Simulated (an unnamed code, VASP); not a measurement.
## BiP: VASP beside the unnamed code

One calculation is typed for both programs; each brings its own data sets and cutoff. How far apart do they land? The cell is invented: As first built, before any earlier steps moved the atoms: it takes the Bi structure with some of its atoms replaced by other elements, volume scaled by an estimate. It may not be a known or stable phase. The cell comes out of the VASP series on this material, whose earlier steps may have relaxed, scaled or displaced it; both programs get it as it stands.

Calculated with the unnamed code; plane waves, with VASP 6.6.1 beside it; zone-centre phonons at RPBE.

**1. The starting structure**

The structure is tetragonal, space group P4mm (No. 99). Conventional cell: a = 3.607 Å, b = 3.607 Å, c = 3.607 Å, α = 90.00°, β = 90.00°, γ = 90.00°. Nearest to Bi lie 8 P at 3.12 to 3.13 Å. P has 8 Bi at 3.12 to 3.13 Å nearest. As first built, before any earlier steps moved the atoms: sites of the Bi structure (space group 229) filled with other elements, volume scaled by an estimate. Farther neighbours are not listed.

**2. VASP: zone-centre phonons, RPBE**

Second derivatives magnify differences that forces hide, and they need a tight electronic threshold.

Lines of VASP's logs that name or quote its potential files are left out.

Input file INCAR:

```
SYSTEM = BiP
PREC = Accurate
ENCUT = 400
EDIFF = 1E-08
NELM = 100
ISMEAR = 1
SIGMA = 0.2
LREAL = .FALSE.
ALGO = Normal
GGA = RP
NBANDS = 16
LORBIT = 11
LWAVE = .FALSE.
LCHARG = .FALSE.
IBRION = 8
ISIF = 2
```

Input file POSCAR:

```
BiP
1.0
    3.6072343946      0.0000000000      0.0000000000
    0.0000000000      3.6072343946      0.0000000000
    0.0000000000      0.0000000000      3.6072318483
Bi P
1 1
Direct
    0.5000000000      0.5000000000      0.9969850481
    0.0000000000      0.0000000000      0.4986619519
```

Input file KPOINTS:

```
Automatic mesh
0
Gamma
11 11 11
0 0 0
```

PAW data sets: Bi_d and P (PBE family, release 64).

Run with:

```console
mpirun -np 1 vasp_std
```

Numbers of over 12 decimals in the logs are rounded to 6 here.

Log:

```text
[banner, memory and clock lines left out]
running    1 mpi-ranks, on    1 nodes
 distrk:  each k-point on    1 cores,    1 groups
 distr:  one band on    1 cores,    1 groups

 POSCAR found type information on POSCAR BiP
 POSCAR found :  2 types and       2 ions
|                                                                             |
|               ----> ADVICE to this user running VASP <----                  |
|                                                                             |
|     You enforced a specific xc type in the INCAR file but a different       |
|     [... a line on the potential file left out ...]
|     I HOPE YOU KNOW WHAT YOU ARE DOING!                                     |
|                                                                             |

 LDA part: xc-table for (Slater+PW92), standard interpolation
 POSCAR, INCAR and KPOINTS ok, starting setup
 FFT: planning ... GRIDC
 FFT: planning ... GRID_SOFT
 FFT: planning ... GRID
 WAVECAR not read
 entering main loop
       N       E                     dE             d eps       ncg     rms          rms(c)
DAV:   1     0.134749917834E+03    0.13475E+03   -0.92751E+03  4040   0.118E+03
DAV:   2     0.543780650601E+00   -0.13421E+03   -0.13149E+03  4432   0.310E+02
DAV:   3    -0.775799073625E+01   -0.83018E+01   -0.82448E+01  5360   0.813E+01
DAV:   4    -0.792612449740E+01   -0.16813E+00   -0.16810E+00  5080   0.128E+01
DAV:   5    -0.793233927341E+01   -0.62148E-02   -0.62147E-02  5728   0.215E+00    0.345E+00
DAV:   6    -0.763415366903E+01    0.29819E+00   -0.11241E+00  6120   0.613E+00    0.199E+00
DAV:   7    -0.763801024428E+01   -0.38566E-02   -0.74099E-02  4720   0.156E+00    0.115E+00
DAV:   8    -0.763690028634E+01    0.11100E-02   -0.95977E-03  5200   0.887E-01    0.192E-01
DAV:   9    -0.763649233025E+01    0.40796E-03   -0.24811E-03  5696   0.319E-01    0.828E-02
DAV:  10    -0.763653595885E+01   -0.43629E-04   -0.19775E-04  4856   0.879E-02    0.786E-02
DAV:  11    -0.763653170611E+01    0.42527E-05   -0.12566E-05  5760   0.343E-02    0.519E-03
DAV:  12    -0.763653139294E+01    0.31317E-06   -0.67592E-07  5744   0.102E-02    0.155E-03
DAV:  13    -0.763653131335E+01    0.79590E-07   -0.37021E-08  5144   0.121E-03    0.112E-03
DAV:  14    -0.763653116079E+01    0.15257E-06   -0.75001E-09  3560   0.829E-04    0.324E-04
DAV:  15    -0.763653115986E+01    0.92314E-09   -0.14632E-09  3056   0.279E-04
   1 F= -.76365312E+01 E0= -.76354670E+01  d E =-.319262E-02
 Linear response reoptimize wavefunctions to high precision
DAV:   1    -0.763653116657E+01   -0.67103E-08   -0.20726E-10  3320   0.141E-04
DAV:   2    -0.763653116656E+01    0.12733E-10   -0.33121E-11  2872   0.597E-05
 Linear response DOF=           4
 Linear response progress:
  Degree of freedom:   1/  4
       N       E                     dE             d eps       ncg     rms          rms(c)
RMM:   1    -0.323186718965E+00   -0.32319E+00    0.18264E-01 14643   0.944E+00
RMM:   2    -0.330205654553E+00   -0.70189E-02   -0.14857E-02 20148   0.104E+00    0.494E-02
RMM:   3    -0.329951044126E+00    0.25461E-03   -0.11659E-03 22590   0.286E-01    0.292E-02
RMM:   4    -0.329367178287E+00    0.58387E-03   -0.77395E-05 22502   0.799E-02    0.425E-03
RMM:   5    -0.329330692723E+00    0.36486E-04   -0.11306E-05 23564   0.270E-02    0.232E-03
RMM:   6    -0.329340489950E+00   -0.97972E-05   -0.18399E-06 22675   0.999E-03    0.685E-04
RMM:   7    -0.329341878026E+00   -0.13881E-05   -0.39877E-07 23507   0.392E-03    0.371E-04
RMM:   8    -0.329343357365E+00   -0.14793E-05   -0.13249E-07 23132   0.157E-03    0.761E-05
RMM:   9    -0.329343323139E+00    0.34226E-07    0.10983E-08 23525   0.732E-04    0.183E-05
RMM:  10    -0.329342817656E+00    0.50548E-06    0.18707E-08 23996   0.376E-04    0.858E-06
RMM:  11    -0.329342947466E+00   -0.12981E-06   -0.27754E-08 24933   0.223E-04    0.291E-06
RMM:  12    -0.329342913545E+00    0.33921E-07   -0.37817E-08 25123   0.156E-04    0.134E-06
RMM:  13    -0.329342913800E+00   -0.25508E-09   -0.20715E-08 22941   0.122E-04    0.683E-07
 first order change of Fermi-energy   0.39266E-04
 force on displaced ion       1 direction 1 :   0.712   0.000   0.000
 Linear response progress:
  Degree of freedom:   2/  4
       N       E                     dE             d eps       ncg     rms          rms(c)
RMM:   1    -0.323212809954E+00   -0.32321E+00    0.18237E-01  5044   0.943E+00
RMM:   2    -0.330204637786E+00   -0.69918E-02   -0.14833E-02  6862   0.103E+00    0.494E-02
RMM:   3    -0.329949602047E+00    0.25504E-03   -0.11626E-03  7672   0.286E-01    0.292E-02
RMM:   4    -0.329365807667E+00    0.58379E-03   -0.77314E-05  7691   0.798E-02    0.424E-03
RMM:   5    -0.329329392990E+00    0.36415E-04   -0.11300E-05  7982   0.270E-02    0.232E-03
RMM:   6    -0.329339015530E+00   -0.96225E-05   -0.18458E-06  7714   0.999E-03    0.687E-04
RMM:   7    -0.329340357422E+00   -0.13419E-05   -0.37713E-07  7993   0.391E-03    0.381E-04
RMM:   8    -0.329341873275E+00   -0.15159E-05   -0.86758E-08  7839   0.156E-03    0.777E-05
RMM:   9    -0.329341862633E+00    0.10643E-07    0.44599E-08  7987   0.729E-04    0.178E-05
RMM:  10    -0.329341415863E+00    0.44677E-06   -0.31379E-08  8217   0.375E-04    0.763E-06
RMM:  11    -0.329341482601E+00   -0.66738E-07   -0.17245E-08  8495   0.222E-04    0.292E-06
RMM:  12    -0.329341474039E+00    0.85613E-08   -0.15376E-08  8532   0.157E-04    0.908E-07
 first order change of Fermi-energy   0.53938E-02
 force on displaced ion       1 direction 3 :  -0.000  -0.000   0.731
 Linear response progress:
  Degree of freedom:   3/  4
       N       E                     dE             d eps       ncg     rms          rms(c)
RMM:   1    -0.470720585494E-01   -0.47072E-01    0.17422E-02 24951   0.103E+00
RMM:   2    -0.456069585564E-01    0.14651E-02   -0.17234E-03 21507   0.239E-01    0.688E-02
RMM:   3    -0.458110939969E-01   -0.20414E-03   -0.23392E-04 22192   0.897E-02    0.316E-02
RMM:   4    -0.460430910084E-01   -0.23200E-03   -0.45037E-05 21983   0.471E-02    0.900E-03
RMM:   5    -0.460846371548E-01   -0.41546E-04   -0.95287E-06 22935   0.209E-02    0.612E-03
RMM:   6    -0.460797758701E-01    0.48613E-05   -0.10174E-06 23301   0.591E-03    0.363E-03
RMM:   7    -0.460775378978E-01    0.22380E-05   -0.44659E-08 22596   0.157E-03    0.344E-04
RMM:   8    -0.460774751009E-01    0.62797E-07    0.16885E-07 24210   0.498E-04    0.664E-05
RMM:   9    -0.460771763073E-01    0.29879E-06    0.51127E-07 24167   0.170E-04    0.921E-06
RMM:  10    -0.460771847508E-01   -0.84435E-08    0.12361E-07 24115   0.749E-05    0.601E-06
RMM:  11    -0.460771836821E-01    0.10687E-08    0.71210E-08 23311   0.416E-05    0.134E-06
 first order change of Fermi-energy  -0.77662E-04
 force on displaced ion       2 direction 1 :   0.759   0.000  -0.000
 Linear response progress:
  Degree of freedom:   4/  4
       N       E                     dE             d eps       ncg     rms          rms(c)
RMM:   1    -0.470168102735E-01   -0.47017E-01    0.17969E-02  8487   0.103E+00
RMM:   2    -0.456067105836E-01    0.14101E-02   -0.17078E-03  7395   0.238E-01    0.688E-02
RMM:   3    -0.458110629622E-01   -0.20435E-03   -0.23254E-04  7609   0.893E-02    0.316E-02
RMM:   4    -0.460427076558E-01   -0.23164E-03   -0.45007E-05  7554   0.471E-02    0.902E-03
RMM:   5    -0.460846973475E-01   -0.41990E-04   -0.91368E-06  7864   0.207E-02    0.610E-03
RMM:   6    -0.460796077310E-01    0.50896E-05   -0.90397E-07  7948   0.557E-03    0.359E-03
RMM:   7    -0.460773414809E-01    0.22663E-05   -0.83666E-08  7733   0.153E-03    0.299E-04
RMM:   8    -0.460772583389E-01    0.83142E-07    0.10131E-07  8274   0.489E-04    0.716E-05
RMM:   9    -0.460769797491E-01    0.27859E-06    0.40521E-07  8088   0.174E-04    0.757E-06
RMM:  10    -0.460769700796E-01    0.96694E-08    0.14304E-07  8366   0.775E-05    0.686E-06
RMM:  11    -0.460769714971E-01   -0.14174E-08    0.12322E-07  8142   0.422E-05    0.121E-06
RMM:  12    -0.460769671874E-01    0.43096E-08    0.64513E-08  6656   0.301E-05    0.274E-07
 first order change of Fermi-energy  -0.50773E-02
 force on displaced ion       2 direction 3 :   0.000   0.000   0.760
 Linear response finished
```

OUTCAR, selected parts (step 2):

```text
ion  position               nearest neighbor table
   1  0.500  0.500  0.997-   2 3.12   2 3.12   2 3.12   2 3.12   2 3.13   2 3.13   2 3.13   2 3.13

  LATTYP: Found a simple cubic cell.
 ALAT       =     3.6072343946

 Subroutine GETGRP returns: Found  8 space group operations
 (whereof  8 operations were pure point group operations)

The static configuration has the point symmetry C_4v.

 Found    126 irreducible k-points:

   k-points           NKPTS =    126   k-points in BZ     NKDIM =    126   number of bands    NBANDS=     16

   dimension x,y,z NGX =    24 NGY =   24 NGZ =   24
   dimension x,y,z NGXF=    48 NGYF=   48 NGZF=   48

   ENCUT  =  400.0 eV  29.40 Ry    5.42 a.u.   5.88  5.88  5.88*2*pi/ulx,y,z

   NELECT =      20.0000    total number of electrons

 k-points in reciprocal lattice and weights: Automatic mesh
   0.00000000  0.00000000  0.00000000       0.001
   0.09090909  0.00000000  0.00000000       0.003
   0.00000000  0.00000000  0.09090909       0.002
   0.18181818  0.00000000  0.00000000       0.003
   0.00000000  0.00000000  0.18181818       0.002
   0.27272727  0.00000000  0.00000000       0.003
   0.00000000  0.00000000  0.27272727       0.002
   0.36363636  0.00000000  0.00000000       0.003
   0.00000000  0.00000000  0.36363636       0.002
[...]
0.36363636  0.45454545  0.45454545       0.012
   0.45454545  0.45454545  0.45454545       0.006

 average (electrostatic) potential at core
       1-103.4374       2 -80.8290

  Total       -0.0252841     -0.0252841     -0.0256076      0.0000000      0.0000000      0.0000000
  in kB       -0.8630493     -0.8630493     -0.8740907      0.0000000      0.0000000      0.0000000
  external PRESSURE =      -0.8667298 kB  Pullay stress =       0.0000000 kB

  energy-cutoff  :      400.00
  volume of cell :       46.94
      direct lattice vectors                 reciprocal lattice vectors
     3.607234395  0.000000000  0.000000000     0.277220688  0.000000000  0.000000000
     0.000000000  3.607234395  0.000000000     0.000000000  0.277220688  0.000000000
     0.000000000  0.000000000  3.607231848     0.000000000  0.000000000  0.277220884

 POSITION                                       TOTAL-FORCE (eV/Angst)
 -----------------------------------------------------------------------------------
      1.80362      1.80362      3.59636         0.000000     -0.000000     -0.004086
      0.00000      0.00000      1.79879        -0.000000      0.000000      0.004086
 -----------------------------------------------------------------------------------
    total drift:                                0.000000     -0.000000      0.001084

 Eigenvectors and eigenvalues of the dynamical matrix
 ----------------------------------------------------

   1 f  =    0.027264 THz     0.171307 2PiTHz    0.909441 cm-1     0.112756 meV
             X         Y         Z           dx          dy          dz
      1.803617  1.803617  3.596356     0.000000   -0.936930   -0.000000
      0.000000  0.000000  1.798789     0.000000   -0.349518    0.000000

   2 f  =    0.027264 THz     0.171307 2PiTHz    0.909441 cm-1     0.112756 meV
             X         Y         Z           dx          dy          dz
      1.803617  1.803617  3.596356    -0.936930    0.000000    0.000000
      0.000000  0.000000  1.798789    -0.349518    0.000000    0.000000

   3 f  =    0.016680 THz     0.104802 2PiTHz    0.556377 cm-1     0.068982 meV
             X         Y         Z           dx          dy          dz
      1.803617  1.803617  3.596356     0.000000   -0.000000    0.935500
      0.000000  0.000000  1.798789     0.000000    0.000000    0.353328

   4 f/i=    2.611220 THz    16.406781 2PiTHz   87.100932 cm-1    10.799134 meV
             X         Y         Z           dx          dy          dz
      1.803617  1.803617  3.596356     0.000000   -0.349518   -0.000000
      0.000000  0.000000  1.798789     0.000000    0.936930    0.000000

   5 f/i=    2.611220 THz    16.406781 2PiTHz   87.100932 cm-1    10.799134 meV
             X         Y         Z           dx          dy          dz
      1.803617  1.803617  3.596356    -0.349518    0.000000    0.000000
      0.000000  0.000000  1.798789     0.936930    0.000000    0.000000

   6 f/i=    2.617670 THz    16.447306 2PiTHz   87.316074 cm-1    10.825809 meV
             X         Y         Z           dx          dy          dz
      1.803617  1.803617  3.596356     0.000000    0.000000   -0.353328
      0.000000  0.000000  1.798789     0.000000    0.000000    0.935500

 ELASTIC MODULI CONTR FROM IONIC RELAXATION (kBar)
 Direction    XX          YY          ZZ          XY          YZ          ZX
 --------------------------------------------------------------------------------
 XX           0.0000      0.0000      0.0000      0.0000      0.0000      0.0000
 YY           0.0000      0.0000      0.0000      0.0000      0.0000      0.0000
 ZZ           0.0000      0.0000      0.0000      0.0000      0.0000      0.0000
 XY           0.0000      0.0000      0.0000      0.0000      0.0000      0.0000
 YZ           0.0000      0.0000      0.0000      0.0000      0.0000      0.0000
 ZX           0.0000      0.0000      0.0000      0.0000      0.0000      0.0000
 --------------------------------------------------------------------------------
```

Energies printed during the response cycles are not total energies of the cell.

(Continued in part 2 of 2.)

[Lines on the potential files, build, host, timing and source positions are cut from VASP's logs without a mark.]

[Logs are printed without paths, hosts, clocks, repeated set-up lines and the standing remarks that a program may print on its own settings, such as how far it seeks lower states.]

[Hosts, paths, dates, database ids (printed as entryN), source tags and the programs' standing remarks are cut or masked in the printed files.]
